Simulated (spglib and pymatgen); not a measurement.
Simulated powder pattern, Co Kα, λ = 1.79026 Å (kinematic, ideal powder, no thermal factors, no anomalous dispersion; the 14 strongest lines at most, above 1 %, up to 2θ = 90°):

```tsv
2θ (°)	I/Imax (%)
19.60	100
25.46	26
27.54	72
28.52	63
33.02	42
33.57	92
36.59	25
38.61	32
41.00	62
48.02	27
48.41	39
54.75	22
55.41	26
58.85	22
```

Q: Pick the candidate that matches the pattern.
A) Sm2Cr2C3, C2/m (No. 12), a = 10.3288 Å, b = 3.4724 Å, c = 5.6844 Å, α = γ = 90.00°, β = 105.08°
B) Sm4S3N2, C2/m (No. 12), a = 13.2522 Å, b = 3.9284 Å, c = 10.1524 Å, α = γ = 90.00°, β = 128.88°
C) Sm2(CN2)3, C2/m (No. 12), a = 14.6179 Å, b = 3.8932 Å, c = 5.2894 Å, α = γ = 90.00°, β = 96.08°
D) Sm3GaC, Pm-3m (No. 221), a = b = c = 5.0022 Å, α = β = γ = 90.00°

A: C, Sm2(CN2)3, C2/m (No. 12), a = 14.6179 Å, b = 3.8932 Å, c = 5.2894 Å, α = γ = 90.00°, β = 96.08°

Other candidates: Sm4S3N2, DFT-relaxed, Materials Project mp-3062; Sm3GaC, DFT-relaxed, Materials Project mp-10602; Sm2Cr2C3, DFT-relaxed, Materials Project mp-1078035.

Coordinates from mp-568498 of the Materials Project (computed, not measured). Analysis: spglib and pymatgen, 0.01 Å.
